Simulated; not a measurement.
# Ge (diamond structure), cut as [110] wire, round, centred on atom, 1.06 nm across, axial strain +5.0 %

Cell contents Ge15H12 (27 atoms). Periodic boundary conditions, with empty space along the open directions.

Computed with PBE (plane waves to 420 eV, PAW).

k-points: Γ-centred 1×1×6 mesh; occupations: Fermi-Dirac, 0.020 eV; spin polarisation not allowed. No spin-orbit coupling.

 The relaxation kept the symmetry of its start, so a lower minimum of less symmetry isn't excluded. The period along the axis is held at the strain named.

```
Quantity                                                                                                                                 Result
--------------------------------------------------------------------------------------------------  -------------------------------------------
electronic character                                                                                                               not metallic
Kohn-Sham band gap                                                                                                                      1.40 eV
character of the gap on the mesh and a band path of the cell's zone                                                                      direct
k-point of the valence-band top (reciprocal lattice units)                                                                (0.000, 0.000, 0.000)
k-point of the conduction-band bottom (reciprocal lattice units)                                                          (0.000, 0.000, 0.000)
depth of the highest filled level under the vacuum level                                                                                5.19 eV
depth of the lowest empty level under the vacuum level                                                                                  3.79 eV
weight of the highest filled level on the outer atoms and the ending                                                                       0.52
weight of the lowest empty level on the outer atoms and the ending                                                                         0.59
electron mass at the zone centre                                                                                        0.088 mₑ along the axis
hole mass of the top band at the zone centre                                                                            0.092 mₑ along the axis
excess energy per atom over the reference cells Ge2 and H2 (static energies, no zero-point motion)                                0.118 eV/atom
excess energy per length                                                                                                             0.743 eV/Å
change of bonding against the cut                                                                                                          none
number of neighbours within 2.965 Å (ending not counted)                                            2 for 3 atoms, 3 for 6 atoms, 4 for 6 atoms
mean Ge-Ge distance (least to greatest)                                                                                2.503 Å (2.455 to 2.546)
cost of relaxation and final run                                                                                    very roughly 0.3 core-hours
```
